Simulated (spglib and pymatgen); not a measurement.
# SrSi3Ni in I4mm

```cif
data_Ni2Si6Sr2
_chemical_formula_sum 'Sr2 Si6 Ni2'
_space_group_name_H-M_alt 'I4mm'
_space_group_IT_number 107
_space_group_name_Hall 'I 4 -2'
_cell_length_a 4.17234
_cell_length_b 4.17234
_cell_length_c 9.78159
_cell_angle_alpha 90.000
_cell_angle_beta 90.000
_cell_angle_gamma 90.000
loop_
_atom_site_label
_atom_site_type_symbol
_atom_site_symmetry_multiplicity
_atom_site_Wyckoff_symbol
_atom_site_fract_x
_atom_site_fract_y
_atom_site_fract_z
_atom_site_occupancy
Sr1 Sr 2 a 0.00000 0.00000 0.59890 1
Si1 Si 2 a 0.00000 0.00000 0.00209 1
Si2 Si 4 b 0.00000 0.50000 0.34996 1
Ni1 Ni 2 a 0.00000 0.00000 0.24478 1
```

Decompose the zone-centre vibrations into irreducible representations and say which are IR or Raman active.

Point group 4mm, 5 atoms in the primitive cell, 15 modes. Γ = 4A1 + B1 + 5E. Acoustic: A1 + E. IR active: 3A1 + 4E. Raman active: 3A1 + B1 + 4E. Silent: none. (Labels as in phonopy's character tables, standard setting.)

Coordinates from mp-1069139 of the Materials Project (computed, not measured). By spglib and pymatgen, symprec 0.01 Å.
